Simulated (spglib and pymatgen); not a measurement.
CsSiTe3: a form to analyse

An unreduced description of a crystal follows.

```xyz
20
Lattice="3.2244 0.6767 7.6019 6.3431 13.7091 1.7222 -5.0251 0.3548 6.9045" Properties=species:S:1:pos:R:3 pbc="T T T"
Cs     6.4946    13.4451     8.9883
Cs    -1.7203     3.2224     5.5736
Cs     1.2980     6.6123     9.2973
Cs     3.0749    10.4163    10.2439
Si     5.4853    13.4479    13.9479
Si    -2.1417     2.8247    10.4291
Si     3.6857     9.3163     5.3068
Si     1.9451     5.9672     4.9157
Te     4.4814    13.1088     5.0858
Te     3.9198     6.9618     6.2061
Te     2.2697    13.8310     8.5398
Te    -0.2514     6.8350     5.5144
Te     3.7063     9.1595     2.8374
Te     2.4104     3.5808     5.7712
Te     0.2035     2.8702     9.6411
Te     2.4170     6.1525     2.3907
Te     1.2472     3.5399     1.9426
Te     3.5474    14.1020    12.4082
Te     1.5811    10.2852     6.3733
Te     5.5605    10.6918     6.2644
```

**Question.** What is the symmetry of this crystal? Give space group, standard cell and sites.

**Answer.** Monoclinic, point group m, Pearson symbol mS40; the primitive cell holds 20 atoms. Sites, in one of the equivalent choices of origin:

Space group Cc (No. 9); a = 8.5469 Å, b = 14.1960 Å, c = 13.5610 Å, α = γ = 90.00°, β = 100.64°

| atom | site | symmetry | x | y | z |
|---|---|---|---|---|---|
| Cs | 4a | 1 | 0.4727 | 0.7495 | 0.3116 |
| Cs | 4a | 1 | 0.0675 | 0.5915 | 0.0864 |
| Si | 4a | 1 | 0.1131 | 0.0553 | 0.6116 |
| Si | 4a | 1 | 0.4751 | 0.4235 | 0.3676 |
| Te | 4a | 1 | 0.2044 | 0.0054 | 0.7960 |
| Te | 4a | 1 | 0.4161 | 0.2705 | 0.2747 |
| Te | 4a | 1 | 0.3054 | 0.1514 | 0.5447 |
| Te | 4a | 1 | 0.3350 | 0.3685 | 0.0847 |
| Te | 4a | 1 | 0.2389 | 0.5248 | 0.3655 |
| Te | 4a | 1 | 0.0858 | 0.1152 | 0.0493 |

Structure: Materials Project mp-570957, relaxed with DFT. (spglib and pymatgen; tolerance 0.01 Å.)
